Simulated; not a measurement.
Species: SiF, charge 1, singlet. SiF+ (parent SMILES F[Si], singlet).
B3LYP-D3(BJ)/def2-TZVP minimum from the program:
```
Si
F 1 1.5423
```
Charge +1, spin multiplicity 1.

Hartree-Fock and MP2 correlation energies in hartree. Radicals and triplets start from unrestricted determinants; spin-orbit coupling is neglected. Cores are frozen in correlated methods. No relativity.

```csv
basis,X,E(HF),"E(corr, MP2)"
cc-pV(T+d)Z,3,-388.16046,-0.32164
cc-pV(Q+d)Z,4,-388.17314,-0.34919
cc-pV(5+d)Z,5,-388.17605,withheld
```

**Question.** Fit E(corr) = E∞ + A/X³ to X = 3 and 4, predict X = 5, and compare with the run.

**Answer.** A = (-0.32164 - (-0.34919))/(1/27 - 1/64) = 1.2867; E∞ = -0.34919 - A/64 = -0.36929; at X = 5, E∞ + A/125 = -0.35900. The run gave -0.36126, 2.26 mEh below the prediction. The same form on X = 4 and 5 gives E∞ = -0.37392, 4.63 mEh below the first estimate.
